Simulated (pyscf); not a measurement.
## 1,1-elimination: H₃C–CH(CH₃)–CH₂–GeH₃ -> GeH₂ [singlet] + H₃C–CH(CH₃)–CH₃

Gas phase, singlet surface, charge 0. Bonds broken: Ge1–C2, Ge1–H6. Bonds formed: C2–H6. PySCF, gas phase, ωB97X-D3(BJ)/def2-SVP geometries.

Transition state (Å):

```xyz
17

Ge    -0.8552    -1.1249     2.3573
C     -1.2426    -0.2332     0.2556
C     -0.0718     0.2742    -0.5869
C      0.8564     1.1868     0.2187
C      0.7075    -0.8646    -1.2517
H     -0.3440    -1.4327     0.9358
H     -2.3799    -1.3067     2.4667
H     -0.4767     0.2753     2.8686
H     -1.8651     0.5956     0.6156
H     -1.8811    -0.9433    -0.2900
H     -0.5188     0.8834    -1.3960
H      0.2976     2.0096     0.6924
H      1.6331     1.6274    -0.4266
H      1.3665     0.6239     1.0185
H      1.4961    -0.4697    -1.9116
H      0.0464    -1.5043    -1.8585
H      1.2008    -1.5051    -0.4995
```

One imaginary mode, 1281i cm⁻¹; descent along it reached the two sides named, in the forms told below.

```
bond    change  reactant side (Å)  saddle  product side
------  ------  -----------------  ------  ------------
Ge1–C2  breaks              1.963   2.316           3.0
Ge1–H6  breaks              1.539   1.542         2.257
C2–H6    forms                2.9   1.646         1.116
```

Electronic energies relative to the reactant's lowest minimum found (eV):

```csv
level,barrier,reaction energy,reverse barrier
ωB97X-D3(BJ)/def2-TZVP,2.88,+1.67,1.21
PBE/def2-TZVP,2.31,+1.40,0.91
r²SCAN/def2-TZVP,2.46,+1.62,0.84
B3LYP-D3(BJ)/def2-TZVP,2.54,+1.36,1.18
PBE0-D3(BJ)/def2-TZVP,2.58,+1.60,0.97
M06-2X/def2-TZVP,2.71,+1.47,1.24
ωB97M-D3(BJ)/def2-TZVP,2.70,+1.39,1.30
HF/def2-TZVP,3.43,+1.15,2.27
```

With ωB97M-D3(BJ)/def2-TZVP energies and thermal terms (ideal gas, 1 atm, RRHO with modes under 100 cm⁻¹ raised to 100, one conformer, R ln 2 for chiral ones without a mode under 150 cm⁻¹), in eV:

```json
[
 {"T (K)": "298", "ΔH‡": "2.63", "ΔG‡": "2.63", "ΔH": "+1.35", "ΔG": "+0.90"},
 {"T (K)": "600", "ΔH‡": "2.62", "ΔG‡": "2.64", "ΔH": "+1.32", "ΔG": "+0.44"},
 {"T (K)": "900", "ΔH‡": "2.60", "ΔG‡": "2.65", "ΔH": "+1.27", "ΔG": "+0.01"},
 {"T (K)": "1200", "ΔH‡": "2.58", "ΔG‡": "2.66", "ΔH": "+1.22", "ΔG": "-0.40"}
]
```

On the product side the descent ends in a complex, 0.25 eV under the separated species and 1.46 eV under the saddle at ωB97X-D3(BJ)/def2-TZVP. One saddle was located; it need not be the lowest between these sides. Elements up to Kr have no core potential and no relativistic terms here.
